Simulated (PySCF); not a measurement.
Gas-phase reaction: 2 H + 3 SnCl₂ → 2 SnHCl + SnCl₄

Computed with PySCF (xtb for GFN2) and rigid-rotor harmonic-oscillator thermochemistry at 1 bar. † marks an energy on the PBE0/def2-TZVP geometry and frequencies; other levels use their own. MP2 and CCSD(T) freeze the core. Open shells (unrestricted): H (multiplicity 2); the rest are closed-shell singlets. GFN2 has no spin-polarisation term. Sn: scalar-relativistic def2 core potential, no spin-orbit coupling. SnHCl: computed as isolated molecules; such fragments, hydroxides, amides, oligomers or adducts are transient or little studied in the gas. MP2 isn't extrapolated to the basis-set limit; its ΔH°(298 K) is -251.4 kJ in def2-SVP and -226.9 kJ in def2-TZVPP. CCSD(T) isn't extrapolated to the basis-set limit; its ΔH°(298 K) is -272.0 kJ in def2-SVP and -270.1 kJ in def2-TZVPP. The harmonic model lacks anharmonicity and excited electronic states, which grow with temperature; levels with a mode under 35 cm⁻¹ are left out. Soft modes under 120 cm⁻¹ make the harmonic entropy rough for SnCl₂, SnCl₄.

ΔH° and ΔS° at 298 K: BLYP/def2-TZVP† -193 kJ, -231 J/K; CCSD(T)/def2-SVP† -272 kJ, -231 J/K; GFN2-xTB -203 kJ, -218 J/K; HF/def2-TZVP† -176 kJ, -231 J/K; MP2/def2-SVP† -251 kJ, -231 J/K; MP2/def2-TZVPP† -227 kJ, -231 J/K.

### Question
With the heat capacities included, give log10 K (1 bar) at 600, 800, 1400, 1600, 2000 K from BLYP/def2-TZVP†, CCSD(T)/def2-SVP†, GFN2-xTB, HF/def2-TZVP†, MP2/def2-SVP†, MP2/def2-TZVPP†.

### Answer
| T (K) | BLYP/def2-TZVP† | CCSD(T)/def2-SVP† | GFN2-xTB | HF/def2-TZVP† | MP2/def2-SVP† | MP2/def2-TZVPP† |
|---|---|---|---|---|---|---|
| 600 | 4.6 | 11.4 | 6.2 | 3.1 | 9.7 | 7.5 |
| 800 | 0.3 | 5.4 | 1.7 | -0.8 | 4.1 | 2.5 |
| 1400 | -5.2 | -2.3 | -4.0 | -5.9 | -3.1 | -4.0 |
| 1600 | -6.2 | -3.6 | -4.9 | -6.7 | -4.2 | -5.0 |
| 2000 | -7.4 | -5.4 | -6.2 | -7.9 | -5.9 | -6.5 |
